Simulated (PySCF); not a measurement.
Gas-phase reaction: 3 SnH2F2 + 3 SnCl4 → 4 SnHCl3 + 2 SnHF3

Computed with PySCF and rigid-rotor harmonic-oscillator thermochemistry at 1 bar. † marks an energy on the PBE0/def2-TZVP geometry and frequencies. All species are closed-shell singlets. Sn: scalar-relativistic def2 core potential, no spin-orbit coupling. SnH2F2, SnHCl3, SnHF3: computed as isolated molecules; such fragments, hydroxides, amides, oligomers or adducts are transient or little studied in the gas.

```csv
level,"ΔH°(298 K), kJ"
BLYP/def2-TZVP†,-22
HF/def2-TZVP†,-35
M06-2X/def2-TZVP†,-24
PBE0/def2-QZVP†,?
PBE0/def2-SVP†,-24
r2SCAN/def2-TZVP†,-25
LDA/def2-TZVP†,?
ωB97M-V/def2-TZVP†,?
ωB97X-V/def2-TZVP†,?
```

### Question
Fill in the missing entries.

### Answer

- PBE0/def2-QZVP†, ΔH°(298 K), kJ: -28
- LDA/def2-TZVP†, ΔH°(298 K), kJ: -25
- ωB97M-V/def2-TZVP†, ΔH°(298 K), kJ: -23
- ωB97X-V/def2-TZVP†, ΔH°(298 K), kJ: -24
